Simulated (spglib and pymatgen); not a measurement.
# MnPd2 structure problem

```yaml
crystal:
  lattice:
    - [5.53872, 0.00000, 0.00000]
    - [0.00000, 4.03499, 0.00000]
    - [0.00000, 0.00000, 8.24127]
  atoms:
    - { symbol: Mn, position: [0.15168, 0.25000, 0.90352] }
    - { symbol: Mn, position: [0.84832, 0.75000, 0.09648] }
    - { symbol: Mn, position: [0.34832, 0.75000, 0.40352] }
    - { symbol: Mn, position: [0.65168, 0.25000, 0.59648] }
    - { symbol: Pd, position: [0.14438, 0.25000, 0.57501] }
    - { symbol: Pd, position: [0.85562, 0.75000, 0.42499] }
    - { symbol: Pd, position: [0.35562, 0.75000, 0.07501] }
    - { symbol: Pd, position: [0.64438, 0.25000, 0.92499] }
    - { symbol: Pd, position: [0.09063, 0.25000, 0.23519] }
    - { symbol: Pd, position: [0.90937, 0.75000, 0.76481] }
    - { symbol: Pd, position: [0.40937, 0.75000, 0.73519] }
    - { symbol: Pd, position: [0.59063, 0.25000, 0.26481] }
```

Question: Convert this structure to an XYZ file.

Answer: 
```xyz
12
Lattice="5.5387 0.0000 0.0000 0.0000 4.0350 0.0000 0.0000 0.0000 8.2413" Properties=species:S:1:pos:R:3 pbc="T T T"
Mn     0.8401     1.0087     7.4462
Mn     4.6986     3.0262     0.7951
Mn     1.9292     3.0262     3.3255
Mn     3.6095     1.0087     4.9158
Pd     0.7997     1.0087     4.7388
Pd     4.7390     3.0262     3.5025
Pd     1.9697     3.0262     0.6182
Pd     3.5690     1.0087     7.6231
Pd     0.5020     1.0087     1.9383
Pd     5.0367     3.0262     6.3030
Pd     2.2674     3.0262     6.0589
Pd     3.2713     1.0087     2.1824
```

The structure is the DFT-relaxed one (GGA, GGA+U or r2SCAN) of Materials Project entry mp-1102640. Analysis: spglib and pymatgen, 0.01 Å.
